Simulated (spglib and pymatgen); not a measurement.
## Re$_{3}$Tc structure problem

Re3Tc: hexagonal, a = 5.5140 Å, b = 5.5140 Å, c = 4.4588 Å, α = 90.00°, β = 90.00°, γ = 120.00°.

### Question
Compute d for (3 -1 0) and (3 0 -2) and their interplanar angle.

### Answer
d(3 -1 0) = 1.805 Å, d(3 0 -2) = 1.295 Å, angle between normals 39.7°; both lie in the zone [263].

### Question
Give the spacings of the planes (131) and (101) and the angle between them.

### Answer
d(131) = 1.270 Å, d(101) = 3.259 Å, angle between normals 48.6°; both lie in the zone [1 0 -1].

### Question
Compute d for (-1 -1 3) and (-2 1 3) and their interplanar angle.

### Answer
d(-1 -1 3) = 1.308 Å, d(-2 1 3) = 1.308 Å, angle between normals 27.5°; both lie in the zone [-2 -1 -1].

Coordinates from mp-974411 of the Materials Project (computed, not measured). (spglib and pymatgen; tolerance 0.01 Å.)
